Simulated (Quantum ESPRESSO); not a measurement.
## Worked example: self-consistent single point of BeS (F-43m, 2 atoms in the cell) in Quantum ESPRESSO

Computed with PBE, SSSP 1.1.2 efficiency (PBE) pseudopotentials (plane waves; Quantum ESPRESSO 7.5).

The input file:

```fortran
&control
    calculation = 'scf'
    prefix = 'run'
    outdir = './tmp/'
    pseudo_dir = './'
    tprnfor = .true.
    tstress = .true.
/
&system
    ibrav = 2
    A = 4.8700000000
    nat = 2
    ntyp = 2
    ecutwfc = 40
    ecutrho = 320
    occupations = 'smearing'
    smearing = 'fd'
    degauss = 0.00147
/
&electrons
    conv_thr = 1.0d-10
/
ATOMIC_SPECIES
Be     9.0122  be_pbe_v1.4.uspp.F.UPF
S     32.0600  s_pbe_v1.4.uspp.F.UPF
ATOMIC_POSITIONS crystal
Be    0.0000000000    0.0000000000    0.0000000000
S     0.2500000000    0.2500000000    0.2500000000
K_POINTS automatic
12 12 12  0 0 0
```

The program printed (abridged):

```
     G-vector sticks info
     --------------------
     sticks:   dense  smooth     PW     G-vecs:    dense   smooth      PW
     Sum         931     463    151                18883     6615    1243

     bravais-lattice index     =            2
     lattice parameter (alat)  =       9.2030  a.u.
     unit-cell volume          =     194.8604 (a.u.)^3
     number of atoms/cell      =            2
     number of atomic types    =            2
     number of electrons       =        10.00
     number of Kohn-Sham states=            9
     kinetic-energy cutoff     =      40.0000  Ry
     charge density cutoff     =     320.0000  Ry
     scf convergence threshold =      1.0E-10
     mixing beta               =       0.7000
     number of iterations used =            8  plain     mixing
     Exchange-correlation=  SLA  PW   PBX  PBC
                           (   1   4   3   4   0   0   0)

     crystal axes: (cart. coord. in units of alat)
               a(1) = (  -0.500000   0.000000   0.500000 )
               a(2) = (   0.000000   0.500000   0.500000 )
               a(3) = (  -0.500000   0.500000   0.000000 )

     reciprocal axes: (cart. coord. in units 2 pi/alat)
               b(1) = ( -1.000000 -1.000000  1.000000 )
               b(2) = (  1.000000  1.000000  1.000000 )
               b(3) = ( -1.000000  1.000000 -1.000000 )

     ./be_pbe_v1.4.uspp.F.UPF
     Pseudo is Ultrasoft, Zval =  4.0
     Using radial grid of  769 points,  6 beta functions with:
     Q(r) pseudized with 10 coefficients,  rinner =    1.000   1.000   1.000
                                                       1.000   1.000

     ./s_pbe_v1.4.uspp.F.UPF
     Pseudo is Ultrasoft + core correction, Zval =  6.0
     Using radial grid of  907 points,  6 beta functions with:
     Q(r) pseudized with  8 coefficients,  rinner =    1.300   1.300   1.300
                                                       1.300   1.300

     atomic species   valence    mass     pseudopotential
     Be                4.00     9.01220     Be( 1.00)
     S                 6.00    32.06000     S ( 1.00)

     24 Sym. Ops. (no inversion) found

   Cartesian axes

     site n.     atom                  positions (alat units)
         1        Be     tau(   1) = (   0.0000000   0.0000000   0.0000000  )
         2        S      tau(   2) = (  -0.2500000   0.2500000   0.2500000  )

     number of k points=    72  Fermi-Dirac smearing, width (Ry)=  0.0015
                       cart. coord. in units 2pi/alat
        k(    1) = (   0.0000000   0.0000000   0.0000000), wk =   0.0011574
        k(    2) = (  -0.0833333   0.0833333  -0.0833333), wk =   0.0092593
        k(    3) = (  -0.1666667   0.1666667  -0.1666667), wk =   0.0092593
   [... 69 lines left out ...]

     Dense  grid:    18883 G-vectors     FFT dimensions: (  40,  40,  40)

     Smooth grid:     6615 G-vectors     FFT dimensions: (  27,  27,  27)

     Initial potential from superposition of free atoms

     starting charge       9.9998, renormalised to      10.0000

     Self-consistent Calculation

     iteration #  1     ecut=    40.00 Ry     beta= 0.70
     Davidson diagonalization with overlap
     ethr =  1.00E-02,  avg # of iterations =  3.8

     Threshold (ethr) on eigenvalues was too large:
     Diagonalizing with lowered threshold

     Davidson diagonalization with overlap
     ethr =  4.23E-04,  avg # of iterations =  2.0

     total energy              =     -52.49794849 Ry
     estimated scf accuracy    <       0.04290163 Ry

     iteration #  2     ecut=    40.00 Ry     beta= 0.70
     Davidson diagonalization with overlap
     ethr =  4.29E-04,  avg # of iterations =  1.4

     total energy              =     -52.50137671 Ry
     estimated scf accuracy    <       0.00239052 Ry

     iteration #  3     ecut=    40.00 Ry     beta= 0.70
     Davidson diagonalization with overlap
     ethr =  2.39E-05,  avg # of iterations =  3.8

     total energy              =     -52.50181875 Ry
     estimated scf accuracy    <       0.00027033 Ry

   [... 2 blocks of this kind left out ...]

     iteration #  6     ecut=    40.00 Ry     beta= 0.70
     Davidson diagonalization with overlap
     ethr =  1.91E-09,  avg # of iterations =  2.1

     total energy              =     -52.50187056 Ry
     estimated scf accuracy    <       0.00000004 Ry

     iteration #  7     ecut=    40.00 Ry     beta= 0.70
     Davidson diagonalization with overlap
     ethr =  3.93E-10,  avg # of iterations =  2.1

     End of self-consistent calculation

          k = 0.0000 0.0000 0.0000 (   869 PWs)   bands (ev):

   -93.4759  -8.2408   5.3649   5.3649   5.3649  11.0321  11.0321  11.0321
    11.1517

          k =-0.0833 0.0833-0.0833 (   866 PWs)   bands (ev):

   -93.4758  -8.1626   4.7768   5.2726   5.2726  10.9577  11.1999  11.1999
    11.8222

   [... 70 blocks of this kind left out ...]

     the Fermi energy is     7.7206 ev

!    total energy              =     -52.50187057 Ry
     estimated scf accuracy    <          5.3E-11 Ry
     smearing contrib. (-TS)   =       0.00000000 Ry
     internal energy E=F+TS    =     -52.50187057 Ry

     The total energy is F=E-TS. E is the sum of the following terms:
     one-electron contribution =     -16.86402673 Ry
     hartree contribution      =       8.02045667 Ry
     xc contribution           =     -13.56955004 Ry
     ewald contribution        =     -30.08875047 Ry

     convergence has been achieved in   7 iterations

     Forces acting on atoms (cartesian axes, Ry/au):

     atom    1 type  1   force =    -0.00000000   -0.00000000    0.00000000
     atom    2 type  2   force =     0.00000000    0.00000000    0.00000000

     Total force =     0.000000     Total SCF correction =     0.000000

          total   stress  (Ry/bohr**3)                   (kbar)     P=        2.69
   0.00001831  -0.00000000  -0.00000000            2.69       -0.00       -0.00
  -0.00000000   0.00001831   0.00000000           -0.00        2.69        0.00
  -0.00000000   0.00000000   0.00001831           -0.00        0.00        2.69

   JOB DONE.
```

The run converged in 7 iterations.

The starting cell has typed, rounded lattice constants, without a prior relaxation at this level.
